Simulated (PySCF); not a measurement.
Gas-phase reaction: 2 AlCH3 + 3 H2 + C4H6 (butadiene) → 2 Al(CH3)3

Energies from PySCF, thermal terms from the rigid-rotor harmonic-oscillator model, ideal gas at 1 bar. † marks an energy on the PBE0/def2-TZVP geometry and frequencies; other levels use their own. CCSD(T) freezes the core. 6-31G* has spherical d functions here. All species are closed-shell singlets. AlCH3: computed as isolated molecules; such fragments, hydroxides, amides, oligomers or adducts are transient or little studied in the gas. CCSD(T) isn't extrapolated to the basis-set limit.

| level | ΔH°(298 K), kJ |
|---|---|
| CCSD(T)/def2-SVP† | ? |
| HF/6-31G* | -563 |
| HF/def2-TZVP† | -554 |
| PBE0/def2-QZVP† | -631 |
| ωB97X-V/def2-TZVP† | ? |

Some entries are withheld; supply them.


- CCSD(T)/def2-SVP†, ΔH°(298 K), kJ: -552
- ωB97X-V/def2-TZVP†, ΔH°(298 K), kJ: -641
